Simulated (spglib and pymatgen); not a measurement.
Space group Pnma (No. 62); a = 6.4846 Å, b = 5.0291 Å, c = 9.3162 Å, α = β = γ = 90.00°

| atom | site | symmetry | x | y | z |
|---|---|---|---|---|---|
| Er | 4c | .m. | 0.1886 | 0.2500 | 0.9280 |
| Er | 4c | .m. | 0.0280 | 0.2500 | 0.2899 |
| Al | 4c | .m. | 0.2096 | 0.2500 | 0.6041 |

Task: List the strongest reflections for Cu Kα radiation (λ = 1.54184 Å).

Result: Simulated powder pattern, Cu Kα, λ = 1.54184 Å (kinematic, ideal powder, no thermal factors, no anomalous dispersion; the 30 strongest lines at most, above 1 %, up to 2θ = 90°):

```
2θ (°)  d (Å)  I/Imax (%)    hkl
------  -----  ----------  -----
20.06   4.425          19  (011)
23.52   3.783          31  (102)
24.35   3.655          58  (111)
29.55   3.023          44  (112)
31.95   2.801          20  (103)
32.87   2.725          40  (210)
33.68   2.661          50  (202)
33.93   2.642         100  (013)
34.29   2.615          97  (211)
35.71   2.515          59  (020)
40.21   2.243          19  (203)
41.18   2.192         7.9  (104)
42.95   2.106          14  (301)
43.20   2.094          13  (122)
48.66   1.871          13  (123)
49.90   1.828          34  (222)
51.00   1.791          12  (105)
54.85   1.674          15  (223)
57.05   1.614          12  (321)
57.72   1.597         8.4  (401)
60.16   1.538         7.8  (215)
61.35   1.511          26  (314)
63.01   1.475          17  (033)
63.24   1.470          17  (231)
63.52   1.465          14  (412)
63.81   1.459          12  (125)
64.42   1.446          13  (116)
69.75   1.348         9.6  (421)
84.06   1.151          11  (334)
85.40   1.137         7.3  (242)
```

The structure is the DFT-relaxed one (GGA, GGA+U or r2SCAN) of Materials Project entry mp-1102875. By spglib and pymatgen, symprec 0.01 Å.
